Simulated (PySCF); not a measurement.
Isomers of CH5B3. Isolated molecules, 0 K electronic values unless said otherwise. One relaxed conformer stands for each flexible species; it need not be the lowest. Strings in code marks are SMILES.

The T1 excitation (TDA) from two functionals at the same geometries (CAM-B3LYP-D3(BJ)/def2-TZVP), both in PySCF: PBE-D3(BJ)/def2-TZVP and TPSSh-D3(BJ)/def2-TZVP. Excitations are Tamm–Dancoff values on a coarser integration grid. The basis has no diffuse functions, so Rydberg states are missing or too high.

```csv
species,PBE-D3(BJ)/def2-TZVP (eV)
`B=BBC`,1.94
`BB1BC1`,2.85
`BBB=C`,2.38
```

Problem. What does TPSSh-D3(BJ)/def2-TZVP give for each?

Solution. 
- `B=BBC`: 2.10
- `BB1BC1`: 3.01
- `BBB=C`: 2.41
Over these rows, drawn at random from the members with no instability flagged (it was tested for open shells, ions and some series alone), PBE minus TPSSh-D3(BJ): mean -0.12 eV, from -0.16 eV to -0.03 eV.
